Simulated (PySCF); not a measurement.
Gas-phase reaction: 6 SiH3 → 2 SiH4 + i-Si4H10

Computed with PySCF and rigid-rotor harmonic-oscillator thermochemistry at 1 bar. † marks an energy on the PBE0/def2-TZVP geometry and frequencies; other levels use their own. CCSD(T) freezes the core. 6-31G* has spherical d functions here. Open shells (unrestricted): SiH3 (multiplicity 2); the rest are closed-shell singlets. B3LYP is the form with VWN-RPA correlation. CCSD(T) isn't extrapolated to the basis-set limit. The harmonic model lacks anharmonicity and excited electronic states, which grow with temperature; levels with a mode under 35 cm⁻¹ are left out. Internal rotation in i-Si4H10 is treated as a harmonic vibration of one conformer, which makes the entropy rough.

ΔH° and ΔS° at 298 K: B3LYP/6-31G* -901 kJ, -483 J/K; CCSD(T)/def2-SVP† -903 kJ, -484 J/K; HF/6-31G* -700 kJ, -487 J/K; HF/def2-TZVP† -689 kJ, -484 J/K.

Q: With the heat capacities included, give log10 K (1 bar) at 800, 1000, 1200, 1600, 2000 K from B3LYP/6-31G*, CCSD(T)/def2-SVP†, HF/6-31G*, HF/def2-TZVP†.

A: 
```tsv
T (K)	B3LYP/6-31G*	CCSD(T)/def2-SVP†	HF/6-31G*	HF/def2-TZVP†
800	34.0	34.0	20.6	20.0
1000	22.4	22.5	11.6	11.2
1200	14.8	14.8	5.7	5.5
1600	5.4	5.4	-1.5	-1.6
2000	-0.2	-0.1	-5.7	-5.7
```
